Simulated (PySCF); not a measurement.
Gas-phase reaction: 6 CHF₂ + 2 C₃H₇ (i-propyl) ⇌ 4 CH₃CF₃ + C₄H₈ (isobutene)

Method: PySCF energies (xtb for GFN2) plus ideal-gas RRHO corrections (1 bar). † marks an energy on the PBE0/def2-TZVP geometry and frequencies; other levels use their own. 6-31G* has spherical d functions here. Open shells (unrestricted): CHF₂ (multiplicity 2), C₃H₇ (i-propyl) (multiplicity 2); the rest are closed-shell singlets. GFN2 has no spin-polarisation term. B3LYP is the form with VWN-RPA correlation. CHF₂: computed as isolated molecules; such fragments, hydroxides, amides, oligomers or adducts are transient or little studied in the gas.

B3LYP/6-31G* gives ΔH°(298 K) = -1683 kJ.

**Question.** What do r2SCAN/def2-TZVP†, GFN2-xTB, LDA/def2-TZVP† give?

**Answer.** r2SCAN/def2-TZVP†: -1596 kJ; GFN2-xTB: -1928 kJ; LDA/def2-TZVP†: -1889 kJ. For scale, ΔH°(298 K) is -1683 kJ at this level, -1748 kJ at ωB97M-V/def2-TZVP†, and runs from -1928 to -1288 kJ over the 19 levels computed († marks an energy on the PBE0/def2-TZVP geometry).
